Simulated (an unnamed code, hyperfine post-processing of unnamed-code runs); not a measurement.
# From spin density to shift: 7Li in Li2NiOF2

A spin-polarised calculation (DFT, PBEsol+U, plane-wave PAW, default files (PAW set soft_2), collinear spin, scalar-relativistic; the unnamed code) with all Ni moments parallel (S = 1 each) puts a spin density ρ↑ − ρ↓ of 0.003855 e/Å³, counted along the moments, at one Li nucleus (1 Ni through links of 180° (1)). Take g = 2, spin-only moments and Θ = 0 K (a pure Curie law); γ/2π of 7Li is 16.5483 MHz/T.

**Task.** Find the contact field, the hyperfine constant and the contact shift at 330 K and 360 K, supposing that the crystal is a paramagnet with these local moments at both.

1. A spin density ρ_s carries a moment density μB ρ_s, and the contact field is B_c = (2μ₀/3) μB ρ_s. For 1 e/Å³ that is 7.769 T, so B_c = 0.02995 T.

2. With H = A S·I summed over the ions, A = γB_c/(2πS) = 16.5483 × 0.02995 / 1 = 0.496 MHz.

3. In a field B0 the paramagnet reaches only a fraction of saturation, M/M_sat = g μB (S + 1) B0 / [3 k_B (T − Θ)]. At 330 K this is 2.7140e-03 per tesla, or 3.18 % at 11.7 T.

4. The shift is that fraction of B_c over B0, so B0 drops out: δ = 0.02995 × 2.7140e-03 × 10⁶ = 81 ppm at 330 K.

5. At 360 K it scales by (330 − Θ)/(360 − Θ) = 0.917, to 75 ppm.

6. The sign says that the spin at the nucleus is parallel to the Ni moments, as where half-filled orbitals delocalise onto the site. Over this level and the 1 other of the session's ladder with the same moment and an open gap (any hybrids aside), the field runs from 0.0280 to 0.0300 T. Spin flips in this cell gave a rough Θ of 52 K, not relied on, which would scale the first shift by 1.19. The flip reverses only 4 of the 8 nearest couplings; if all are alike and farther ones are small, Θ would be near 103 K, and at 330 K every shift would be 1.46 times the value at Θ = 0. Orbital and pseudocontact parts are not included.

Measured cost of this study's runs, whether or not they are used above (unnamed code, Li2NiOF2, 12 atoms, cutoff 420 eV), all on 4 threads of Arm Neoverse V2, shared host:

| run | level | k-mesh | runs | wall time |
| --- | --- | --- | --- | --- |
| relaxation of atoms and fields at the nuclei | PBEsol+U, spin-polarised | 7×7×2 | 1 | 21 s |
| SCF and fields at the nuclei | PBEsol+U, spin-polarised | 8×8×2 | 3 | 23 to 33 s each |
| SCF and fields at the nuclei | PBEsol, spin-polarised | 8×8×2 | 1 | 13 s |
| SCF and fields at the nuclei | PBE0, spin-polarised | 5×5×2 | 1 | 63 s |
| SCF and fields at the nuclei (altered settings) | PBEsol+U, spin-polarised | 8×8×2 | 2 | 21 to 23 s each |

[Hosts, paths, dates, database ids (printed as entryN), source tags and the programs' standing remarks are cut or masked in the printed files.]
